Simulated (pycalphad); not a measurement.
CALPHAD calculation (pycalphad, COST 507 light-alloy database (1999)), 1 atm. The database dates from 1999; later assessments differ in places, in temperatures and in the compounds included. Amounts are mole fractions of atoms.

Problem. Compare equilibrium and Scheil-Gulliver solidification of Al-88.1Zr (at.%).

Solution. Both start at the liquidus, 1969 K. In full equilibrium the last liquid goes at 1811 K (range 158 K), and at 1790 K the alloy holds bcc. With no diffusion in the solid (Scheil-Gulliver, steps of 4 K) the liquid lasts to an invariant point at 1649 K (range 320 K), where the last 0.11 of it freezes; the solid then holds bcc 0.95, AL3ZR5 0.05.

```json
[
 {"last step ahead of the change, T (K)": "1969", "liquid left there": "1.00", "liquid composition there (at.%)": "88.1 Zr", "solids forming below it": "bcc"},
 {"last step ahead of the change, T (K)": "1649", "liquid left there": "0.11", "liquid composition there (at.%)": "70.2 Zr", "solids forming below it": "AL3ZR5 + bcc"}
]
```
Solids once formed stay as they are in this model, so peritectic reactions do not proceed; the changes are located to one step.
